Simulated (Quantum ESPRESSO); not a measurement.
```
K2LiAsF6
1.0
    0.00000     4.13068     4.25585
    4.13068     0.00000     4.25585
    4.13068     4.13068     0.00000
K Li As F
2 1 1 6
Direct
  0.75000   0.75000   0.75000
  0.25000   0.25000   0.25000
  0.50000   0.50000   0.50000
  0.00000   0.00000   0.00000
  0.74952   0.25048   0.25048
  0.25048   0.74952   0.74952
  0.25048   0.74952   0.25048
  0.74952   0.25048   0.74952
  0.24451   0.24451   0.75549
  0.75549   0.75549   0.24451
```
The cell was made here from a computed Materials Project entry: strained by +2 % along the cube axis and by -1 % across it, atoms relaxed (PBE without dispersion, pw.x of a modified build of Quantum ESPRESSO, symmetry kept). The parent is K2LiAsF6 in Fm-3m; whether this form has been observed was not checked. Stability against distortions was not tested.

A lattice sum over point charges, one formal value an element (K +1, Li +1, As +3, F -1), with no Sternheimer factor, costs far less than a self-consistent run. Taken along the main axis of each site's self-consistent tensor, it gives:

```tsv
site	V along that axis, point charges (a.u.)
F1 (atoms 5, 6, 7, 8)	0.092
F2 (atoms 9, 10)	0.083
```

Question: How do the values of PBE PAW (JTH datasets; density from pw.x of Quantum ESPRESSO, gradients reconstructed from it by a script) compare?

Answer: 
```
site  Vzz, PAW (a.u.)  PAW over point charges
----  ---------------  ----------------------
F1              0.834                     9.1
F2              0.825                     9.9
```
  Cores are frozen. Against all-electron runs on small test molecules, this scheme's |Vzz| missed by −6 to +4 % (−29 % in KF) on F.
